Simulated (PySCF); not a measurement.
C₂H₃BO₃, SMILES C1C(=O)B(O1)O.

Geometry optimised at PBE0-D3(BJ)/def2-SVP. This is a generated structure with no PubChem entry under its InChIKey; it may be hypothetical. Other conformers were not sampled.

All values below come from TDDFT-PBE0/def2-SVPD run with PySCF.

Vertical excitations. The molecule is in vacuum. State labels are in the subgroup Cs.

Computed lowest excited states:
| state | symmetry | energy (eV) | λ (nm) | f | main pairs |
|---|---|---|---|---|---|
| S1 | A" | 3.14 | 395 | 0.000 | HOMO→LUMO 99 % |
| S2 | A' | 6.02 | 206 | 0.005 | HOMO−1→LUMO 99 % |
| S3 | A' | 6.16 | 201 | 0.008 | HOMO→LUMO+1 98 % |
| S4 | A" | 6.46 | 192 | 0.000 | HOMO−2→LUMO 99 % |
| S5 | A' | 7.16 | 173 | 0.031 | HOMO→LUMO+2 88 % |
| S6 | A' | 7.37 | 168 | 0.019 | HOMO→LUMO+3 86 % |
| S7 | A" | 7.46 | 166 | 0.017 | HOMO→LUMO+4 84 % |
| S8 | A" | 7.87 | 157 | 0.004 | HOMO−5→LUMO 79 % |
| S9 | A" | 8.08 | 154 | 0.003 | HOMO−1→LUMO+1 97 % |
| S10 | A' | 8.12 | 153 | 0.037 | HOMO−4→LUMO 88 % |
| T1 | A" | 2.42 | 512 | 0 | HOMO→LUMO 98 % |
| T2 | A' | 5.22 | 238 | 0 | HOMO−1→LUMO 95 % |
| T3 | A' | 5.64 | 220 | 0 | HOMO−3→LUMO 86 % |
| T4 | A" | 5.86 | 212 | 0 | HOMO−2→LUMO 96 % |
Triplets are in the Tamm–Dancoff approximation, which puts them higher than full response would, so one can lie above its singlet here.
